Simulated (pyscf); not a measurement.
**Four-centre exchange: H₃Si–SiH₂–SiH₃ + Cl–Ge:–Cl [singlet] → H₃Si–SiH(SiH₃)–Cl + Cl–GeH: [singlet]**

Gas phase, singlet surface, charge 0. Bonds broken: Si1–H4, Ge13–Cl14. Bonds formed: Si1–Cl14, H4–Ge13. Optimised with ωB97X-D3(BJ)/def2-SVP in PySCF.

Transition state (Å):

```xyz
14

Si    -0.9474     0.1513     0.3913
Si    -0.8601     2.4170    -0.1622
Si    -2.9114    -0.9061    -0.2739
H     -0.0735    -1.5708     0.6759
H     -0.6785     0.0867     1.8594
H     -1.6438     3.2049     0.8382
H      0.5564     2.8764    -0.1552
H     -1.4493     2.6233    -1.5174
H     -3.3609    -0.3092    -1.5634
H     -2.6554    -2.3630    -0.4621
H     -3.9753    -0.7180     0.7562
Cl     2.1696     0.0818     1.0657
Ge     1.4175    -1.7151    -0.0179
Cl     0.1702    -0.3232    -1.6286
```

One imaginary mode, 269i cm⁻¹; descent along it reached the two sides named, in the forms told below.

| bond | change | reactant side (Å) | saddle | product side |
|---|---|---|---|---|
| Si1–H4 | breaks | 1.524 | 1.952 | 3.0 |
| Ge13–Cl14 | breaks | 2.234 | 2.467 | 2.8 |
| Si1–Cl14 | forms | 3.3 | 2.357 | 2.136 |
| H4–Ge13 | forms | 2.138 | 1.651 | 1.603 |

Electronic energies relative to the separated reactants (kJ/mol):

```tsv
level	barrier	reaction energy	reverse barrier
ωB97X-D3(BJ)/def2-TZVP	59.7	+54.2	5.5
PBE/def2-TZVP	77.0	+64.2	12.8
r²SCAN/def2-TZVP	72.0	+60.9	11.1
B3LYP-D3(BJ)/def2-TZVP	73.7	+57.1	16.6
PBE0-D3(BJ)/def2-TZVP	60.7	+56.3	4.5
M06-2X/def2-TZVP	75.4	+54.0	21.4
ωB97M-D3(BJ)/def2-TZVP	76.1	+51.9	24.2
HF/def2-TZVP	160.6	+46.1	114.6
```

With ωB97M-D3(BJ)/def2-TZVP energies and thermal terms (ideal gas, 1 atm, RRHO with modes under 100 cm⁻¹ raised to 100, one conformer, R ln 2 for chiral ones without a mode under 150 cm⁻¹), in kJ/mol:

```csv
T (K),ΔH‡,ΔG‡,ΔH,ΔG
298,77.8,132.0,+49.9,+47.4
600,79.7,186.1,+50.1,+44.8
900,82.2,238.8,+50.4,+42.0
1200,84.8,290.6,+50.7,+39.1
```

On the reactant side the descent ends in a complex, 33.4 kJ/mol under the separated species and 93.1 kJ/mol under the saddle at ωB97X-D3(BJ)/def2-TZVP. On the product side the descent ends in a bound adduct, 45.0 kJ/mol under the separated species and 50.5 kJ/mol under the saddle at ωB97X-D3(BJ)/def2-TZVP. One saddle was located; it need not be the lowest between these sides. Elements up to Kr have no core potential and no relativistic terms here.
